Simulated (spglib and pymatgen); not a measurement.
A powder of TiCo$_{2}$ is hexagonal.

Simulated powder pattern, Cu Kα, λ = 1.54184 Å (kinematic, ideal powder, no thermal factors, no anomalous dispersion; the 18 strongest lines at most, above 1 %, up to 2θ = 90°):

```csv
2θ (°),I/Imax (%)
22.44,16
23.11,8.5
38.02,20
41.53,44
44.60,16
44.96,100
45.81,71
46.89,17
47.24,25
47.78,27
50.45,7.1
53.72,9.8
71.08,14
73.55,20
74.99,7.8
77.56,20
81.30,24
83.68,9.2
```

### Question
Assign Miller indices and find the cell.

### Answer
Centring P, a = 4.7337 Å, b = 4.7337 Å, c = 15.3921 Å, α = 90.00°, β = 90.00°, γ = 120.00°. Lines: 22.44° (1 0 -1 1), 23.11° (0004), 38.02° (1 1 -2 0), 41.53° (1 0 -1 6), 44.60° (2 0 -2 1), 44.96° (1 1 -2 4), 45.81° (2 0 -2 2), 46.89° (1 0 -1 7), 47.24° (0008), 47.78° (2 0 -2 3), 50.45° (2 0 -2 4), 53.72° (2 0 -2 5), 71.08° (2 1 -3 6), 73.55° (3 0 -3 4), 74.99° (2 1 -3 7), 77.56° (2 0 -2 10), 81.30° (2 2 -4 0), 83.68° (2 0 -2 11). The structure behind the pattern has space group P6₃/mmc (No. 194); the lines alone need not fix it.

Structure: Materials Project mp-1191422, relaxed with DFT. (spglib and pymatgen; tolerance 0.01 Å.)
